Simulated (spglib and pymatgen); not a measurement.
The cell below is in an arbitrary setting: basis, origin, orientation and order of atoms are not standard.

```xyz
12
Lattice="0.2406 -0.4192 -8.3602 10.4253 -3.5833 0.4797 9.3145 -7.7742 -6.6848" Properties=species:S:1:pos:R:3 pbc="T T T"
Cs     4.5244    -2.1731    -5.0201
Cs     9.0470    -5.9265    -4.4379
Se     9.5594    -4.9059    -7.9496
Se    10.7302    -8.2654    -9.9131
Se    17.1649   -10.4772    -9.6170
Se    12.1556    -7.6084    -6.2297
Se    16.1462    -8.9800    -6.0461
Se     4.2526    -3.6129    -9.8686
Y     12.1186    -6.0511    -8.6693
Y      6.9060    -4.2594    -8.9091
Zn     8.8019    -7.2248    -8.8100
Zn    14.0839    -8.6490    -7.3328
```

What is the symmetry of this crystal? Give space group, standard cell and sites.

Orthorhombic, point group mmm, Pearson symbol oS24; the primitive cell holds 12 atoms. Sites, in one of the equivalent choices of origin:

Space group Cmcm (No. 63); a = 4.1811 Å, b = 16.2180 Å, c = 11.0344 Å, α = 90.00°, β = 90.00°, γ = 90.00°

```json
[
 {"atom": "Cs", "site": "4c", "symmetry": "m2m", "x": "0.0000", "y": "0.7418", "z": "0.2500"},
 {"atom": "Y", "site": "4a", "symmetry": "2/m..", "x": "0.0000", "y": "0.0000", "z": "0.0000"},
 {"atom": "Zn", "site": "4c", "symmetry": "m2m", "x": "0.0000", "y": "0.4601", "z": "0.2500"},
 {"atom": "Se", "site": "8f", "symmetry": "m..", "x": "0.0000", "y": "0.3832", "z": "0.0586"},
 {"atom": "Se", "site": "4c", "symmetry": "m2m", "x": "0.0000", "y": "0.0541", "z": "0.2500"}
]
```

The structure is the DFT-relaxed one (GGA, GGA+U or r2SCAN) of Materials Project entry mp-574620. Analysis: spglib and pymatgen, 0.01 Å.
